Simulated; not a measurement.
DFT, PBE, plane waves, the program's default PAW files: C (from the phase in space group 164, mp-990424), 4 atoms. Basis and mesh were picked for this test and aren't claimed converged.

```yaml
cell: 2.46, 2.46, 24.13 Å; 90, 90, 120°
task: single point
k mesh: 12×12×1
hamiltonian.xc: pbe
kind_of_files: paw
scf.occupations.method: fermi_dirac
scf.occupations.width: 0.05 eV
output.forces: true
binding of workers (--pin): off
k-point pools (--kpoint-pools): 1
memory maximum (--max-ram): 8GiB
accuracy: medium (default)
basis.precision: auto (default)
basis.xc_grid: 2 (default)
scf.eigensolver.kind: auto (default)
scf.convergence.dr2_threshold: 1e-07 (default)
scf.lower_state_search: light (default)
k-points after symmetry: 19
bands_at_the_start: 12
electrons: 16
plane waves at Γ: 2379
cutoff (eV): 420
FFT grid: 18×18×162
symmetry_operations: 12
```

Settings of this run: scf.mixing.algorithm = broyden, scf.mixing.preconditioner = kerker, scf.algorithm = auto; 4 threads.

```
iteration  dr2 (eV)    Hψ
---------  --------  ----
1           4.99e-3  1586
2           2.73e-3   548
3           5.89e-4   462
4           4.68e-4   248
5           2.56e-4   313
6           1.57e-4   342
7           1.23e-4   317
8           8.92e-5   384
9           6.06e-5   422
10          5.08e-5   330
11          4.05e-5   269
12          3.07e-5   325
13          2.37e-5   311
14          1.55e-5   275
15          1.16e-5   273
16          7.24e-6   269
17          2.86e-6   366
18          1.42e-6   389
19          5.29e-7   375
20          3.76e-7   258
21          1.20e-7   313
22          7.40e-8   727
```

It converged after 22 SCF iterations (all cycles of the run, searches included).

### Question
The cycle is slow. Which setting should be changed?

### Answer
Several could match; the one computed here: scf.mixing.preconditioner = auto (default) (6 SCF iterations (all cycles of the run, searches included)) or scf.mixing.preconditioner = none (6 SCF iterations (all cycles of the run, searches included)) or scf.mixing.q_tf = 0.5 1/Å (9 SCF iterations (all cycles of the run, searches included)), all else kept. The other changes of this size gave: scf.mixing.algorithm = auto (default) (17); scf.mixing.q_tf = 1.5 1/Å (17). The first change moves the result by: energy under 0.001 meV/atom, forces (largest component) 0.038 meV/Å. Counts are of single runs.

Keys are those of the program.
